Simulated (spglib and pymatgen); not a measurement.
LuNi$_{2}$B$_{2}$C in I4/mmm

Space group I4/mmm (No. 139); a = 3.4660 Å, b = 3.4660 Å, c = 10.5464 Å, α = 90.00°, β = 90.00°, γ = 90.00°

```tsv
atom	site	symmetry	x	y	z
Lu	2a	4/mmm	0.0000	0.0000	0.0000
Ni	4d	-4m2	0.0000	0.5000	0.2500
B	4e	4mm	0.0000	0.0000	0.3590
C	2b	4/mmm	0.0000	0.0000	0.5000
```

**Question.** Decompose the zone-centre vibrations into irreducible representations and say which are IR or Raman active.

**Answer.** Point group 4/mmm, 6 atoms in the primitive cell, 18 modes. Γ = A1g + B1g + 2Eg + 4A2u + 4Eu. Acoustic: A2u + Eu. IR active: 3A2u + 3Eu. Raman active: A1g + B1g + 2Eg. Silent: none. (Labels as in phonopy's character tables, standard setting.)

Coordinates from mp-6544 of the Materials Project (computed, not measured). Analysis: spglib and pymatgen, 0.01 Å.
